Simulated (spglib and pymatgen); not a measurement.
```cif
data_Ag2Ga6Nd2
_chemical_formula_sum 'Nd2 Ga6 Ag2'
_space_group_name_H-M_alt 'I4mm'
_space_group_IT_number 107
_space_group_name_Hall 'I 4 -2'
_cell_length_a 4.46045
_cell_length_b 4.46045
_cell_length_c 10.52138
_cell_angle_alpha 90.000
_cell_angle_beta 90.000
_cell_angle_gamma 90.000
loop_
_atom_site_label
_atom_site_type_symbol
_atom_site_symmetry_multiplicity
_atom_site_Wyckoff_symbol
_atom_site_fract_x
_atom_site_fract_y
_atom_site_fract_z
_atom_site_occupancy
Nd1 Nd 2 a 0.00000 0.00000 0.99826 1
Ga1 Ga 2 a 0.00000 0.00000 0.38260 1
Ga2 Ga 4 b 0.00000 0.50000 0.24875 1
Ag1 Ag 2 a 0.00000 0.00000 0.62164 1
```

Task: Decompose the zone-centre vibrations into irreducible representations and say which are IR or Raman active.

Result: Point group 4mm, 5 atoms in the primitive cell, 15 modes. Γ = 4A1 + B1 + 5E. Acoustic: A1 + E. IR active: 3A1 + 4E. Raman active: 3A1 + B1 + 4E. Silent: none. (Labels as in phonopy's character tables, standard setting.)

Coordinates from mp-1220217 of the Materials Project (computed, not measured). (spglib and pymatgen; tolerance 0.01 Å.)
